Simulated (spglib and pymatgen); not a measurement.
Space group Ibam (No. 72); a = 7.6951 Å, b = 9.9703 Å, c = 10.8809 Å, α = β = γ = 90.00°

```csv
atom,site,symmetry,x,y,z
Nd,4a,222,0.0000,0.0000,0.2500
Hf,8j,..m,0.3672,0.1806,0.0000
F,16k,1,0.2365,0.0764,0.1292
F,4d,..2/m,0.0000,0.5000,0.0000
F,8j,..m,0.1307,0.2806,0.0000
F,16k,1,0.1025,0.1855,0.3634
```

Task: List the spots of the zero-order Laue zone for the beam along [110].

Result: one of each Friedel pair, out to 0.58 1/Å (kinematic intensities, thin crystal, no double diffraction; above 0.5 % of the strongest):

```json
[
 {"hkl": "1 -1 0", "g (1/Å)": "0.164", "d (Å)": "6.092", "I (%)": "15"},
 {"hkl": "002", "g (1/Å)": "0.184", "d (Å)": "5.440", "I (%)": "57"},
 {"hkl": "1 -1 2", "g (1/Å)": "0.246", "d (Å)": "4.058", "I (%)": "100"},
 {"hkl": "1 -1 -2", "g (1/Å)": "0.246", "d (Å)": "4.058", "I (%)": "100"},
 {"hkl": "2 -2 0", "g (1/Å)": "0.328", "d (Å)": "3.046", "I (%)": "12"},
 {"hkl": "004", "g (1/Å)": "0.368", "d (Å)": "2.720", "I (%)": "71"},
 {"hkl": "2 -2 2", "g (1/Å)": "0.376", "d (Å)": "2.658", "I (%)": "6.3"},
 {"hkl": "2 -2 -2", "g (1/Å)": "0.376", "d (Å)": "2.658", "I (%)": "6.3"},
 {"hkl": "3 -3 0", "g (1/Å)": "0.492", "d (Å)": "2.031", "I (%)": "5.0"},
 {"hkl": "2 -2 4", "g (1/Å)": "0.493", "d (Å)": "2.029", "I (%)": "43"},
 {"hkl": "2 -2 -4", "g (1/Å)": "0.493", "d (Å)": "2.029", "I (%)": "43"},
 {"hkl": "3 -3 2", "g (1/Å)": "0.526", "d (Å)": "1.902", "I (%)": "86"},
 {"hkl": "3 -3 -2", "g (1/Å)": "0.526", "d (Å)": "1.902", "I (%)": "86"},
 {"hkl": "006", "g (1/Å)": "0.551", "d (Å)": "1.813", "I (%)": "41"},
 {"hkl": "1 -1 6", "g (1/Å)": "0.575", "d (Å)": "1.738", "I (%)": "24"},
 {"hkl": "1 -1 -6", "g (1/Å)": "0.575", "d (Å)": "1.738", "I (%)": "24"}
]
```

Coordinates from mp-1209873 of the Materials Project (computed, not measured). Worked out with spglib and pymatgen to 0.01 Å.
